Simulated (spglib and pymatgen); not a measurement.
**PrSiGe in Imma**

Space group Imma (No. 74); a = 4.1376 Å, b = 4.2331 Å, c = 15.4548 Å, α = β = γ = 90.00°

| atom | site | symmetry | x | y | z |
|---|---|---|---|---|---|
| Pr | 4e | mm2 | 0.0000 | 0.2500 | 0.6309 |
| Si | 4e | mm2 | 0.0000 | 0.2500 | 0.2118 |
| Ge | 4e | mm2 | 0.0000 | 0.2500 | 0.0479 |

Expand the sites to the full conventional cell.

12 atoms, in fractional coordinates:

| atom | x | y | z |
|---|---|---|---|
| Pr | 0.0000 | 0.2500 | 0.6309 |
| Pr | 0.0000 | 0.7500 | 0.3691 |
| Pr | 0.5000 | 0.2500 | 0.8691 |
| Pr | 0.5000 | 0.7500 | 0.1309 |
| Si | 0.0000 | 0.2500 | 0.2118 |
| Si | 0.0000 | 0.7500 | 0.7882 |
| Si | 0.5000 | 0.2500 | 0.2882 |
| Si | 0.5000 | 0.7500 | 0.7118 |
| Ge | 0.0000 | 0.2500 | 0.0479 |
| Ge | 0.0000 | 0.7500 | 0.9521 |
| Ge | 0.5000 | 0.2500 | 0.4521 |
| Ge | 0.5000 | 0.7500 | 0.5479 |

The structure is the DFT-relaxed one (GGA, GGA+U or r2SCAN) of Materials Project entry mp-1077510. By spglib and pymatgen, symprec 0.01 Å.
